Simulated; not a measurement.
Process, species as SMILES: C[Si](C)([SiH2])[SiH3] -> [CH2][Si](C)([SiH3])[SiH3]
Structures are relaxed separately at B3LYP-D3(BJ)/def2-TZVP, one conformer each, not searched for the lowest. Frequencies are from the program.

Quantity: isomerisation energy (0 K, with B3LYP-D3(BJ) harmonic zero-point energies), in kcal/mol. Cores are frozen in the correlated levels unless marked. Open shells are spin-unrestricted. Spin-orbit coupling is left out. No relativistic terms. CBS marks a two-point X^-3 extrapolation of the correlation energy; Hartree-Fock from the larger set. [CCSD(T)-MP2]/basis is that difference in the basis named.

```
level           program  isomerisation energy (kcal/mol)
--------------  -------  -------------------------------
HF/cc-pV(D+d)Z  unnamed                              5.1
PBE/def2-TZVPD  unnamed                             12.5
```

Problem. Predict the RI-MP2/CBS(cc-pV(T+d)Z,cc-pV(Q+d)Z)+[CCSD(T)-MP2]/cc-pV(T+d)Z result.

Solution. 11.2 kcal/mol
